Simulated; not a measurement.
## Molecules adsorbed on beta-cristobalite SiO2(111) with single silanols

The slab is beta-cristobalite SiO2(111) with single silanols, 2x2 cell, lowest Si atoms H-capped and held; cell 10.3 x 10.3 Å at 60°; in-plane lattice constant set by hand; about 7 Å thick over the host's atoms, 24 atoms held. Calculation: PBE-D3(BJ) (plane waves to 420 eV, PAW). Energies are static, against the free molecule and the relaxed surface, one molecule a surface cell, each from one prepared geometry; negative means bound. Cells are small and meshes coarse, so shifts of a tenth of an eV are possible. Spin was allowed only where an open shell was expected (on metallic slabs mostly not); no spin-orbit coupling or Hubbard U.

```
molecule  D3 part (eV)  adsorption energy (eV)
--------  ------------  ----------------------
TMG              -0.43                   -0.76
H2S              -0.18                   -0.45
HCl              -0.18                   -0.58
NbCl5            -0.64                   -0.97
AlCl3            -0.44                   -1.62
SiCl4            -0.35                   -0.39
SiH4             -0.19                       ?
```

**Question.** Fit the adsorption energy against its dispersion part for the complete rows, predict the missing entry, and say how much of the binding the dispersion term explains on this surface.

**Answer.** Means: D3 part -0.370, adsorption energy -0.795 eV; sum of products of deviations 0.2174, sum of squared deviations of the D3 part 0.1540; slope 1.41, intercept -0.27 eV, scatter 0.35 eV (root mean square). Prediction: 1.41 x (-0.19) + (-0.27) = -0.54 eV; computed: -0.23 eV, a miss of 0.31 eV. The scatter is nearly the spread of the energies (0.42 eV), so the dispersion part explains little of the differences here.

Here TMG is trimethylgallium; AlCl3 is the monomer; NbCl5 is the monomer. The cristobalite slab is an idealised model of a hydroxylated silica surface, not a relaxed bulk phase.
